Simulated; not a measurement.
WSe$_{2}$ in R-3m

Space group R-3m, hexagonal axes (No. 166); a = b = 3.2966 Å, c = 20.9381 Å, α = β = 90.00°, γ = 120.00°

| atom | site | symmetry | x | y | z |
|---|---|---|---|---|---|
| W | 3a | -3m | 0.0000 | 0.0000 | 0.0000 |
| Se | 6c | 3m | 0.0000 | 0.0000 | 0.2512 |

**Question.** List all atoms of the conventional cell.

**Answer.** 9 atoms, in fractional coordinates:

```
atom       x       y       z
----  ------  ------  ------
W     0.0000  0.0000  0.0000
W     0.3333  0.6667  0.6667
W     0.6667  0.3333  0.3333
Se    0.0000  0.0000  0.2512
Se    0.0000  0.0000  0.7488
Se    0.3333  0.6667  0.4155
Se    0.3333  0.6667  0.9179
Se    0.6667  0.3333  0.0821
Se    0.6667  0.3333  0.5845
```

Cell and atoms are relaxed ones (PBE, not spin-polarised, no dispersion term). This is a model phase: the elements were set into a structure type, and it need not exist. (spglib and pymatgen; tolerance 0.01 Å.)
